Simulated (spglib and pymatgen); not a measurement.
## TbBr in R-3m

Space group R-3m, hexagonal axes (No. 166); a = b = 3.8270 Å, c = 30.2246 Å, α = β = 90.00°, γ = 120.00°

```json
[
 {"atom": "Tb", "site": "6c", "symmetry": "3m", "x": "0.0000", "y": "0.0000", "z": "0.1210"},
 {"atom": "Br", "site": "6c", "symmetry": "3m", "x": "0.0000", "y": "0.0000", "z": "0.3915"}
]
```

Task: Do the factor-group analysis of the Γ-point phonons.

Result: Point group -3m, 4 atoms in the primitive cell, 12 modes. Γ = 2A1g + 2Eg + 2A2u + 2Eu. Acoustic: A2u + Eu. IR active: A2u + Eu. Raman active: 2A1g + 2Eg. Silent: none. (Labels as in phonopy's character tables, standard setting.)

Task: Can this crystal be polar, piezoelectric or chiral, and how many independent tensor components has it?

Result: Point group: -3m
Centre of inversion: yes
Chiral (Sohncke) group: no
Spontaneous polarisation: forbidden
Dielectric tensor: 2 independent; non-zero ε11, ε22, ε33
Piezoelectric tensor: all zero
Elastic tensor: 6 independent; non-zero C11, C12, C13, C14, C22, C23, C24, C33, C44, C55, C56, C66

(Cartesian frame: a along x, b in the xy plane; Voigt indices.)

Structure: Materials Project mp-27924, relaxed with DFT. Analysis: spglib and pymatgen, 0.01 Å.
